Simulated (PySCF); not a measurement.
Gas-phase reaction: 2 Ge2H6 → GeH4 + Ge3H8

Energies from PySCF, thermal terms from the rigid-rotor harmonic-oscillator model, ideal gas at 1 bar. † marks an energy on the PBE0/def2-TZVP geometry and frequencies; other levels use their own. MP2 freezes the core. 6-31G* has spherical d functions here. All species are closed-shell singlets. B3LYP is the form with VWN-RPA correlation. Ge: all electrons, no relativistic terms. MP2 isn't extrapolated to the basis-set limit.

```csv
level,"ΔH°(298 K), kJ"
B3LYP/6-31G*,…
MP2/def2-SVP†,-8
MP2/def2-TZVPP†,…
PBE0/def2-SVP†,-3
PBE0/def2-TZVP,-3
ωB97M-V/def2-TZVP†,-5
ωB97X-V/def2-TZVP†,…
```

Problem. What belongs in the gaps?

Solution. 
- B3LYP/6-31G*, ΔH°(298 K), kJ: -3
- MP2/def2-TZVPP†, ΔH°(298 K), kJ: -8
- ωB97X-V/def2-TZVP†, ΔH°(298 K), kJ: -4
